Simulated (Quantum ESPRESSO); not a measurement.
**Worked example: self-consistent single point of Yb (Fm-3m, 1 atom in the cell) in Quantum ESPRESSO**

Method: PBE, SSSP 1.1.2 efficiency (PBE) pseudopotentials (plane waves; Quantum ESPRESSO).

This input was run:

```fortran
&control
  calculation = 'scf',
  prefix = 'Yb',
  outdir = './out',
  pseudo_dir = './',
  tprnfor = .true.,
  tstress = .true.,
/
&system
  ibrav = 2,
  celldm(1) = 10.40747766,
  nat = 1,
  ntyp = 1,
  ecutwfc = 50,
  ecutrho = 400,
  occupations = 'smearing',
  smearing = 'fd',
  degauss = 0.0073499,
/
&electrons
  conv_thr = 1.0d-10,
/
ATOMIC_SPECIES
Yb   173.0540  Yb.GGA-PBE-paw-v1.0.UPF
ATOMIC_POSITIONS alat
Yb    0.00000000    0.00000000    0.00000000
K_POINTS automatic
8 8 8  0 0 0
```

The program printed (abridged):

```
     G-vector sticks info
     --------------------
     sticks:   dense  smooth     PW     G-vecs:    dense   smooth      PW
     Sum        1495     745    235                38157    13539    2277

     bravais-lattice index     =            2
     lattice parameter (alat)  =      10.4075  a.u.
     unit-cell volume          =     281.8230 (a.u.)^3
     number of atoms/cell      =            1
     number of atomic types    =            1
     number of electrons       =        24.00
     number of Kohn-Sham states=           16
     kinetic-energy cutoff     =      50.0000  Ry
     charge density cutoff     =     400.0000  Ry
     scf convergence threshold =      1.0E-10
     mixing beta               =       0.7000
     number of iterations used =            8  plain     mixing
     Exchange-correlation= SLA PW PBX PBC
                           (   1   4   3   4   0   0   0)

     crystal axes: (cart. coord. in units of alat)
               a(1) = (  -0.500000   0.000000   0.500000 )
               a(2) = (   0.000000   0.500000   0.500000 )
               a(3) = (  -0.500000   0.500000   0.000000 )

     reciprocal axes: (cart. coord. in units 2 pi/alat)
               b(1) = ( -1.000000 -1.000000  1.000000 )
               b(2) = (  1.000000  1.000000  1.000000 )
               b(3) = ( -1.000000  1.000000 -1.000000 )

     ./Yb.GGA-PBE-paw-v1.0.UPF
     Pseudo is Projector augmented-wave + core cor, Zval = 24.0
     Shape of augmentation charge: BESSEL
     Using radial grid of 1117 points,  8 beta functions with:
     Q(r) pseudized with 0 coefficients

     atomic species   valence    mass     pseudopotential
     Yb               24.00   173.05400     Yb( 1.00)

     48 Sym. Ops., with inversion, found

   Cartesian axes

     site n.     atom                  positions (alat units)
         1        Yb     tau(   1) = (   0.0000000   0.0000000   0.0000000  )

     number of k points=    29  Fermi-Dirac smearing, width (Ry)=  0.0073
                       cart. coord. in units 2pi/alat
        k(    1) = (   0.0000000   0.0000000   0.0000000), wk =   0.0039062
        k(    2) = (  -0.1250000   0.1250000  -0.1250000), wk =   0.0312500
        k(    3) = (  -0.2500000   0.2500000  -0.2500000), wk =   0.0312500
   [... 26 lines left out ...]

     Dense  grid:    38157 G-vectors     FFT dimensions: (  48,  48,  48)

     Smooth grid:    13539 G-vectors     FFT dimensions: (  36,  36,  36)

     Initial potential from superposition of free atoms

     starting charge      23.9960, renormalised to      24.0000

     Self-consistent Calculation

     iteration #  1     ecut=    50.00 Ry     beta= 0.70
     Davidson diagonalization with overlap
     ethr =  1.00E-02,  avg # of iterations =  2.4

     total energy              =   -1010.69353253 Ry
     estimated scf accuracy    <       0.33565817 Ry

     iteration #  2     ecut=    50.00 Ry     beta= 0.70
     Davidson diagonalization with overlap
     ethr =  1.40E-03,  avg # of iterations = 10.6

     total energy              =   -1005.85235914 Ry
     estimated scf accuracy    <      51.29710030 Ry

     iteration #  3     ecut=    50.00 Ry     beta= 0.70
     Davidson diagonalization with overlap
     ethr =  1.40E-03,  avg # of iterations =  4.9

     total energy              =   -1011.13697596 Ry
     estimated scf accuracy    <       0.19598787 Ry

   [... 29 blocks of this kind left out ...]

     iteration # 33     ecut=    50.00 Ry     beta= 0.70
     Davidson diagonalization with overlap
     ethr =  8.63E-11,  avg # of iterations =  2.0

     total energy              =   -1011.10307600 Ry
     estimated scf accuracy    <          1.9E-10 Ry

     iteration # 34     ecut=    50.00 Ry     beta= 0.70
     Davidson diagonalization with overlap
     ethr =  8.11E-13,  avg # of iterations =  6.3

     End of self-consistent calculation

          k = 0.0000 0.0000 0.0000 (  1687 PWs)   bands (ev):

   -42.7711 -14.9618 -14.9618 -14.9618   4.6107   8.9051   8.9736   8.9736
     8.9736   9.0471   9.0471   9.0471  12.0809  12.0809  12.0809  13.8673

          k =-0.1250 0.1250-0.1250 (  1705 PWs)   bands (ev):

   -42.7700 -14.9909 -14.9659 -14.9659   4.9195   8.9092   8.9690   8.9801
     8.9801   9.0328   9.0328   9.0475  11.6860  12.2206  12.2206  13.7214

   [... 27 blocks of this kind left out ...]

     the Fermi energy is     9.4781 ev

!    total energy              =   -1011.10307600 Ry
     estimated scf accuracy    <          4.1E-12 Ry
     smearing contrib. (-TS)   =      -0.00770333 Ry
     internal energy E=F+TS    =   -1011.09537267 Ry

     The total energy is F=E-TS. E is the sum of the following terms:
     one-electron contribution =    -418.35144607 Ry
     hartree contribution      =     183.16357101 Ry
     xc contribution           =     -38.03680639 Ry
     ewald contribution        =    -253.74837602 Ry
     one-center paw contrib.   =    -484.12231519 Ry

     convergence has been achieved in  34 iterations

     Forces acting on atoms (cartesian axes, Ry/au):

     atom    1 type  1   force =     0.00000000    0.00000000    0.00000000

     Total force =     0.000000     Total SCF correction =     0.000000

          total   stress  (Ry/bohr**3)                   (kbar)     P=      -28.91
  -0.00019652   0.00000000  -0.00000000          -28.91        0.00       -0.00
   0.00000000  -0.00019652   0.00000000            0.00      -28.91        0.00
  -0.00000000   0.00000000  -0.00019652           -0.00        0.00      -28.91

   JOB DONE.
```

The run converged in 34 iterations.

The starting cell has typed, rounded lattice constants, without a prior relaxation at this level. Its lattice was rescaled by up to half a per cent. Spin polarisation is off.

Cost on one core of a shared machine: roughly 2 min.
